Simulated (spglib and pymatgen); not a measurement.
## Tb$_{4}$CdPt structure problem

An unreduced description of a crystal follows.

```xyz
24
Lattice="-9.8814 -2.7163 13.2743 15.1915 4.6101 -5.4030 1.8079 4.6558 -8.2944" Properties=species:S:1:pos:R:3 pbc="T T T"
Cd     7.8571     5.0922    -1.1698
Cd     0.0944     4.2707     2.3281
Cd    11.7028     7.6030    -8.3862
Cd    10.4830     4.4614    -2.7894
Pt     6.0762     3.1999     3.0308
Pt     3.8077     2.3909    -0.3319
Pt    -1.5892     1.5128     6.0640
Pt     4.8432     5.0577    -5.0829
Tb    -7.6347    -1.4874    10.8643
Tb    -3.4903    -0.7976     7.9024
Tb     5.1186     5.5200     0.5747
Tb    -4.3919     1.6052     5.5050
Tb    -6.9465     0.2849     7.7069
Tb    -2.3547     2.1270     2.6922
Tb    10.8623     6.0330    -5.6376
Tb     3.2921     3.1266     2.3828
Tb     4.9562     3.7221    -2.5711
Tb    -0.1384     3.7396    -3.6718
Tb     1.8830     4.4604    -0.6754
Tb     7.6543     5.0936    -4.5603
Tb     0.6473     1.4059     0.8405
Tb     0.7633     1.5769     4.4616
Tb     6.5835     2.3359     0.3526
Tb     3.9830     2.5954     5.7850
```

**Question.** Reduce this cell to its standard setting and name the space group.

**Answer.** Cubic, point group -43m, Pearson symbol cF96; the primitive cell holds 24 atoms. Sites, in one of the equivalent choices of origin:

Space group F-43m (No. 216); a = 13.693 Å, b = 13.693 Å, c = 13.693 Å, α = 90.00°, β = 90.00°, γ = 90.00°

```
atom  site  symmetry       x       y       z
----  ----  --------  ------  ------  ------
Tb     16e       .3m  0.8519  0.8519  0.8519
Tb     24f      2.mm  0.0000  0.0000  0.3097
Tb     24g      2.mm  0.0641  0.2500  0.2500
Cd     16e       .3m  0.0813  0.0813  0.0813
Pt     16e       .3m  0.6432  0.6432  0.6432
```

Coordinates from mp-1208468 of the Materials Project (computed, not measured). Analysis: spglib and pymatgen, 0.01 Å.
